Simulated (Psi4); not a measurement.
Intermolecular potential of CO2 ··· CH4O (SMILES O=C=O and CO). Monomers: optimised at B3LYP-D3(BJ) (def2-TZVP), held rigid. Orientation: a higher rigid-body minimum at GFN2-xTB. The monomers approach along the line of their centres of mass (distance R); nothing else relaxes.

Geometry at R = 3.18 Å (first 3 atoms: monomer A):
```
9

O      1.1597    -0.0009     0.0000
C      0.0000     0.0000     0.0000
O     -1.1597     0.0009     0.0000
C      1.1569     0.0860    -3.2902
O      0.7876     1.2790    -2.6127
H      1.6744     0.2897    -4.2341
H      0.2341    -0.4476    -3.5133
H      1.7890    -0.5617    -2.6726
H      1.5854     1.7734    -2.4012
```

Level of theory: SAPT0/jun-cc-pVDZ, frozen core (Psi4).

Components in kcal/mol:

```
R / Å  electrostatics  exchange  induction  dispersion  total
-----  --------------  --------  ---------  ----------  -----
2.62           -12.67     22.62      -1.96       -4.31   3.68
2.81            -7.88     12.06      -1.10       -2.97   0.11
2.95            -5.69      7.53      -0.73       -2.27  -1.15
3.18            -3.49      3.44      -0.38       -1.48  -1.91
3.40            -2.33      1.61      -0.21       -1.00  -1.93
3.55            -1.83      0.95      -0.14       -0.77  -1.79
3.87            -1.18      0.31      -0.07       -0.46  -1.40
4.15            -0.85      0.11      -0.04       -0.30  -1.08
4.71            -0.49      0.01      -0.02       -0.14  -0.63
5.37            -0.29      0.00      -0.01       -0.06  -0.35
6.40            -0.14      0.00       0.00       -0.02  -0.16
7.68            -0.06      0.00       0.00       -0.01  -0.07
```
